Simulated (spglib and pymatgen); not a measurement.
Simulated powder pattern, Cu Kα1, λ = 1.54056 Å (kinematic, ideal powder, no thermal factors, no anomalous dispersion; the 14 strongest lines at most, above 1 %, up to 2θ = 90°):

| 2θ (°) | I/Imax (%) |
|---|---|
| 26.94 | 17 |
| 40.06 | 16 |
| 42.61 | 100 |
| 42.64 | 56 |
| 42.95 | 49 |
| 49.62 | 60 |
| 49.92 | 33 |
| 59.94 | 9.3 |
| 72.83 | 19 |
| 74.30 | 8.7 |
| 75.01 | 17 |
| 80.18 | 14 |
| 86.48 | 13 |
| 88.23 | 11 |

**Question.** To which candidate does the pattern belong?
(A) Y2Mn3Si5, P4/mnc (No. 128), a = b = 10.6332 Å, c = 5.4787 Å, α = β = γ = 90.00°
(B) Sc2V3Si4, P4₁2₁2 (No. 92), a = b = 6.6093 Å, c = 12.2383 Å, α = β = γ = 90.00°
(C) Tb2Mn3Si5, P4/mnc (No. 128), a = b = 10.6410 Å, c = 5.4881 Å, α = β = γ = 90.00°
(D) Mn(VSi3)2, C222 (No. 21), a = 4.4599 Å, b = 7.8119 Å, c = 6.3555 Å, α = β = γ = 90.00°

**Answer.** D, Mn(VSi3)2, C222 (No. 21), a = 4.4599 Å, b = 7.8119 Å, c = 6.3555 Å, α = β = γ = 90.00°

Other candidates: Tb2Mn3Si5, DFT-relaxed, Materials Project mp-639228; Y2Mn3Si5, DFT-relaxed, Materials Project mp-1198388; Sc2V3Si4, DFT-relaxed, Materials Project mp-504941.

Structure: Materials Project mp-1221935, relaxed with DFT. (spglib and pymatgen; tolerance 0.01 Å.)
